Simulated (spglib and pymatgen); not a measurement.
Lu6WO12: trigonal, a = 9.5280 Å, b = 9.5280 Å, c = 9.0521 Å, α = 90.00°, β = 90.00°, γ = 120.00°.

Question: Give the spacings of the planes (0 -2 3) and (0 -1 2) and the angle between them.

Answer: d(0 -2 3) = 2.436 Å, d(0 -1 2) = 3.968 Å, angle between normals 7.4°; both lie in the zone [-1 0 0].

Question: Give the spacings of the planes (3 -2 -1) and (2 -2 3) and the angle between them.

Answer: d(3 -2 -1) = 2.949 Å, d(2 -2 3) = 2.436 Å, angle between normals 74.7°; both lie in the zone [-8 -11 -2].

Question: Give the spacings of the planes (2 2 -1) and (203) and the angle between them.

Answer: d(2 2 -1) = 2.304 Å, d(203) = 2.436 Å, angle between normals 73.2°; both lie in the zone [3 -4 -2].

Structure: Materials Project mp-756479, relaxed with DFT. (spglib and pymatgen; tolerance 0.01 Å.)
